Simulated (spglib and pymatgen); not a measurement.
A powder of BaSr₃ is cubic.

Simulated powder pattern, Co Kα, λ = 1.79026 Å (kinematic, ideal powder, no thermal factors, no anomalous dispersion; the 18 strongest lines at most, above 1 %, up to 2θ = 90°):

```json
[
 {"2θ (°)": "18.30", "I/Imax (%)": "2.5"},
 {"2θ (°)": "21.16", "I/Imax (%)": "1.4"},
 {"2θ (°)": "30.10", "I/Imax (%)": "100"},
 {"2θ (°)": "35.46", "I/Imax (%)": "1.5"},
 {"2θ (°)": "43.09", "I/Imax (%)": "19"},
 {"2θ (°)": "53.46", "I/Imax (%)": "41"},
 {"2θ (°)": "62.58", "I/Imax (%)": "13"},
 {"2θ (°)": "70.99", "I/Imax (%)": "18"},
 {"2θ (°)": "79.00", "I/Imax (%)": "4.5"},
 {"2θ (°)": "86.79", "I/Imax (%)": "22"}
]
```

Question: Assign Miller indices and find the cell.

Answer: With 1/d² = (h² + k² + l²)/a², the values of sin²θ stand in the ratios 3 : 4 : 8 : 11 : 16 : 24 : 32 : 40 : 48 : 56. Centring F, a = 9.7501 Å, b = 9.7501 Å, c = 9.7501 Å, α = 90.00°, β = 90.00°, γ = 90.00°. Lines: 18.30° (111), 21.16° (200), 30.10° (220), 35.46° (311), 43.09° (400), 53.46° (422), 62.58° (440), 70.99° (620), 79.00° (444), 86.79° (642). The structure behind the pattern has space group Fm-3m (No. 225); the lines alone need not fix it.

The structure is the DFT-relaxed one (GGA, GGA+U or r2SCAN) of Materials Project entry mp-1183324. By spglib and pymatgen, symprec 0.01 Å.
